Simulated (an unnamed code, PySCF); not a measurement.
Gas-phase reaction in SMILES: CCCF → [CH2]CCF + H atom (the C-H bond at the site shown breaks; other sites are not compared here)
Geometries: B3LYP-D3(BJ)/def2-TZVP minima from the unnamed code, one conformer each, not searched for the lowest.

Property: bond dissociation energy (enthalpy at 298 K, with B3LYP-D3(BJ) rigid-rotor harmonic-oscillator terms from PySCF), in kJ/mol. Valence correlation only, unless marked. Open shells are spin-unrestricted. No spin-orbit coupling. Non-relativistic. CBS(X,Y): correlation extrapolated as X^-3; Hartree-Fock from the larger set. [CCSD(T)-MP2]/basis is that difference in the basis named.

```tsv
level	program	bond dissociation energy (kJ/mol)
HF/cc-pVTZ	unnamed code	315.9
SVWN5/def2-TZVPD	unnamed code	458.6
PBE/def2-TZVPD	unnamed code	408.1
PBE-D4/def2-TZVPD	unnamed code + dftd4	409.3
```

### Question
What does RI-MP2/CBS(cc-pVTZ,cc-pVQZ)+[CCSD(T)-MP2]/cc-pVTZ (unnamed code) give?

### Answer
428.2 kJ/mol
